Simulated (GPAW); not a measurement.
# Polarising 1T-MnBrI monolayer with a field along the normal

The dipole of the cell at several fields, atoms fixed. What does the strongest field give, and what length does the slope stand for?

Set-up. GPAW 26.7.0, plane waves (400 eV), PAW setups, PBE, 9×9 mesh, a dipole layer in the vacuum; geometry relaxed without an applied field with GPAW. The cell's area is 14.14 Å², and e/ε0 = 180.95 V Å.

The runs, one held back:

| field (V/Å) | dipole (e Å) |
| --- | --- |
| −0.2 | −0.0929 |
| −0.1 | −0.0544 |
| −0.05 | −0.0352 |
| 0.05 | 0.0033 |
| 0.1 | 0.0226 |
| 0.2 | 0.0611 |
| 0.3 | ? |

To predict: What is the dipole at 0.3 V/Å?

A: A line through the 6 points has the slope α = 0.385 e Å per V/Å and the intercept p₀ = −0.0159 e Å (r.m.s. residual 2.4e−05). At 0.3 V/Å it gives p = −0.0159 + 0.385 × 0.3 = 0.0996 e Å; the run gives 0.0997 e Å, so the response stays linear to 0.1 % of the induced part. Dividing by ε0 and the area: α/(ε0 A) = 0.385 × 180.95 / 14.14 = 4.93 Å, against 3.15 Å between the outer nuclei.

Caveats: This is the electronic response alone; ions that move would add to it in polar layers. Spin-polarised runs started from parallel moments; another order may lie lower. Spin-orbit coupling is left out, which matters for the heavier atoms here. Layers with unlike faces were relaxed with their cell in a fully periodic cell without the dipole layer, so their atoms felt a small spurious field.

Measured cost of this study's runs, whether or not they are used above (GPAW, PBE, spin-polarised, MnIBr, 3 atoms, k-mesh 9×9), all on 1 thread of Intel Xeon 6975P-C (Granite Rapids), shared host:

| run | cutoff | runs | wall time |
| --- | --- | --- | --- |
| relaxation | 600 eV | 1 | 8 min |
| whole script | 400 eV | 8 | 28 to 97 s each |
